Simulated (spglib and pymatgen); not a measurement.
Space group P6₃/m (No. 176); a = b = 9.0913 Å, c = 4.4270 Å, α = β = 90.00°, γ = 120.00°

| atom | site | symmetry | x | y | z |
|---|---|---|---|---|---|
| Rb | 2d | -6.. | 0.6667 | 0.3333 | 0.2500 |
| Mo | 6h | m.. | 0.1796 | 0.1525 | 0.2500 |
| S | 6h | m.. | 0.0533 | 0.3402 | 0.2500 |

All Rb atoms are moved by 0.15 Å along [001], the rest is kept.

**Question.** What space group results, and how do the sites split?

**Answer.** Hexagonal, point group 6 (order 6, from 12), Pearson symbol hP14. Sites in one of the equivalent settings:

Space group P6₃ (No. 173); a = b = 9.091 Å, c = 4.427 Å, α = β = 90.00°, γ = 120.00°

```tsv
atom	site	symmetry	x	y	z
Rb	2b	3..	0.6667	0.3333	0.2839
Mo	6c	1	0.1796	0.1525	0.2500
S	6c	1	0.0533	0.3402	0.2500
```

Coordinates from mp-8117 of the Materials Project (computed, not measured). By spglib and pymatgen, symprec 0.01 Å.
